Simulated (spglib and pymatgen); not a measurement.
**Gd2TiO5 structure problem**

This cell was written in a non-standard basis with a shifted origin.

```cif
data_Gd8O20Ti4
_chemical_formula_sum 'Gd8 O20 Ti4'
_space_group_name_H-M_alt 'P 1'
_space_group_IT_number 1
_cell_length_a 11.14635
_cell_length_b 3.74585
_cell_length_c 11.94634
_cell_angle_alpha 108.274
_cell_angle_beta 83.951
_cell_angle_gamma 109.637
loop_
_space_group_symop_operation_xyz
  'x, y, z'
loop_
_atom_site_label
_atom_site_type_symbol
_atom_site_fract_x
_atom_site_fract_y
_atom_site_fract_z
_atom_site_occupancy
Gd1 Gd 0.34201 0.80980 0.29187 1
Gd2 Gd 0.06881 0.14980 0.40507 1
Gd3 Gd 0.09381 0.84040 0.07067 1
Gd4 Gd 0.84201 0.92300 0.90507 1
Gd5 Gd 0.81701 0.56360 0.57067 1
Gd6 Gd 0.56881 0.03660 0.79187 1
Gd7 Gd 0.31701 0.11920 0.62627 1
Gd8 Gd 0.59381 0.39600 0.12627 1
O1 O 0.48121 0.46470 0.30757 1
O2 O 0.94541 0.19970 0.57837 1
O3 O 0.19371 0.56250 0.69287 1
O4 O 0.44541 0.73990 0.61857 1
O5 O 0.71711 0.08590 0.19287 1
O6 O 0.96541 0.21970 0.07837 1
O7 O 0.97031 0.87680 0.73057 1
O8 O 0.71221 0.34100 0.95287 1
O9 O 0.98121 0.54650 0.88937 1
O10 O 0.92961 0.49490 0.38937 1
O11 O 0.94051 0.84700 0.23057 1
O12 O 0.69861 0.61860 0.74407 1
O13 O 0.47031 0.11260 0.46637 1
O14 O 0.21221 0.13220 0.24407 1
O15 O 0.42961 0.41310 0.80757 1
O16 O 0.44051 0.08280 0.96637 1
O17 O 0.46541 0.75990 0.11857 1
O18 O 0.19861 0.82740 0.45287 1
O19 O 0.21711 0.39710 0.00407 1
O20 O 0.69371 0.87370 0.50407 1
Ti1 Ti 0.88251 0.28630 0.22787 1
Ti2 Ti 0.38251 0.52750 0.96907 1
Ti3 Ti 0.52831 0.67330 0.46907 1
Ti4 Ti 0.02831 0.43210 0.72787 1
```

Q: Determine the space group and list the independent atoms.

A: Orthorhombic, point group mmm, Pearson symbol oP32; the primitive cell holds 32 atoms. Sites, in one of the equivalent choices of origin:

Space group Pnma (No. 62); a = 10.4981 Å, b = 3.7458 Å, c = 11.3439 Å, α = β = γ = 90.00°

```json
[
 {"atom": "Gd", "site": "4c", "symmetry": ".m.", "x": "0.1366", "y": "0.2500", "z": "0.0566"},
 {"atom": "Gd", "site": "4c", "symmetry": ".m.", "x": "0.1116", "y": "0.2500", "z": "0.7222"},
 {"atom": "Ti", "site": "4c", "symmetry": ".m.", "x": "0.1771", "y": "0.2500", "z": "0.3794"},
 {"atom": "O", "site": "4c", "symmetry": ".m.", "x": "0.2600", "y": "0.2500", "z": "0.2299"},
 {"atom": "O", "site": "4c", "symmetry": ".m.", "x": "0.2242", "y": "0.2500", "z": "0.5409"},
 {"atom": "O", "site": "4c", "symmetry": ".m.", "x": "0.0068", "y": "0.7500", "z": "0.1044"},
 {"atom": "O", "site": "4c", "symmetry": ".m.", "x": "0.0117", "y": "0.2500", "z": "0.3444"},
 {"atom": "O", "site": "4c", "symmetry": ".m.", "x": "0.2351", "y": "0.7500", "z": "0.3821"}
]
```

The structure is the DFT-relaxed one (GGA, GGA+U or r2SCAN) of Materials Project entry mp-557626. By spglib and pymatgen, symprec 0.01 Å.
